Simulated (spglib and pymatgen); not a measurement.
```cif
data_Ba2Ge4Mn4
_chemical_formula_sum 'Ba2 Mn4 Ge4'
_space_group_name_H-M_alt 'I4/mmm'
_space_group_IT_number 139
_space_group_name_Hall '-I 4 2'
_cell_length_a 4.28791
_cell_length_b 4.28791
_cell_length_c 12.18815
_cell_angle_alpha 90.000
_cell_angle_beta 90.000
_cell_angle_gamma 90.000
loop_
_atom_site_label
_atom_site_type_symbol
_atom_site_symmetry_multiplicity
_atom_site_Wyckoff_symbol
_atom_site_fract_x
_atom_site_fract_y
_atom_site_fract_z
_atom_site_occupancy
Ba1 Ba 2 a 0.00000 0.00000 0.00000 1
Mn1 Mn 4 d 0.00000 0.50000 0.25000 1
Ge1 Ge 4 e 0.00000 0.00000 0.35194 1
```

**Question.** How many optical modes are there at Γ, of which symmetry, and which show in IR and Raman spectra?

**Answer.** Point group 4/mmm, 5 atoms in the primitive cell, 15 modes. Γ = A1g + B1g + 2Eg + 3A2u + 3Eu. Acoustic: A2u + Eu. IR active: 2A2u + 2Eu. Raman active: A1g + B1g + 2Eg. Silent: none. (Labels as in phonopy's character tables, standard setting.)

**Question.** State what symmetry allows for the dielectric, piezoelectric and elastic tensors.

**Answer.** 
| Quantity | Value |
|---|---|
| Point group | 4/mmm |
| Centre of inversion | yes |
| Chiral (Sohncke) group | no |
| Spontaneous polarisation | forbidden |
| Dielectric tensor | 2 independent; non-zero ε11, ε22, ε33 |
| Piezoelectric tensor | all zero |
| Elastic tensor | 6 independent; non-zero C11, C12, C13, C22, C23, C33, C44, C55, C66 |

(Cartesian frame: a along x, b in the xy plane; Voigt indices.)

The structure is the DFT-relaxed one (GGA, GGA+U or r2SCAN) of Materials Project entry mp-22412. Worked out with spglib and pymatgen to 0.01 Å.
